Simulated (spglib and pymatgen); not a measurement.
**MnBiO$_{3}$ in Cc**

```cif
data_Bi8Mn8O24
_chemical_formula_sum 'Mn8 Bi8 O24'
_space_group_name_H-M_alt 'Cc'
_space_group_IT_number 9
_space_group_name_Hall 'C -2yc'
_cell_length_a 9.68488
_cell_length_b 5.68286
_cell_length_c 9.98449
_cell_angle_alpha 90.000
_cell_angle_beta 110.481
_cell_angle_gamma 90.000
loop_
_atom_site_label
_atom_site_type_symbol
_atom_site_symmetry_multiplicity
_atom_site_Wyckoff_symbol
_atom_site_fract_x
_atom_site_fract_y
_atom_site_fract_z
_atom_site_occupancy
Mn1 Mn 4 a 0.00430 0.22300 0.24310 1
Mn2 Mn 4 a 0.25540 0.24780 0.99330 1
Bi1 Bi 4 a 0.13800 0.21080 0.62160 1
Bi2 Bi 4 a 0.36720 0.28730 0.36760 1
O1 O 4 a 0.09920 0.18000 0.07320 1
O2 O 4 a 0.41150 0.68130 0.41320 1
O3 O 4 a 0.15180 0.45020 0.35860 1
O4 O 4 a 0.35490 0.06110 0.62200 1
O5 O 4 a 0.36210 0.45460 0.15760 1
O6 O 4 a 0.15620 0.03230 0.83070 1
```

Question: Decompose the zone-centre vibrations into irreducible representations and say which are IR or Raman active.

Answer: Point group m, 20 atoms in the primitive cell, 60 modes. Γ = 30A' + 30A''. Acoustic: 2A' + A''. IR active: 28A' + 29A''. Raman active: 28A' + 29A''. Silent: none. (Labels as in phonopy's character tables, standard setting.)

Question: Which tensor components does the point group allow?

Answer: 
| Property | Value |
|---|---|
| Point group | m |
| Centre of inversion | no |
| Chiral (Sohncke) group | no |
| Spontaneous polarisation | allowed, components x, z |
| Dielectric tensor | 4 independent; non-zero ε11, ε22, ε33, ε13 |
| Piezoelectric tensor | 10 independent; non-zero d11, d12, d13, d15, d24, d26, d31, d32, d33, d35 |
| Elastic tensor | 13 independent; non-zero C11, C12, C13, C15, C22, C23, C25, C33, C35, C44, C46, C55, C66 |

(Cartesian frame: b along y, a along x; Voigt indices.)

Coordinates from mp-1106239 of the Materials Project (computed, not measured). Worked out with spglib and pymatgen to 0.01 Å.
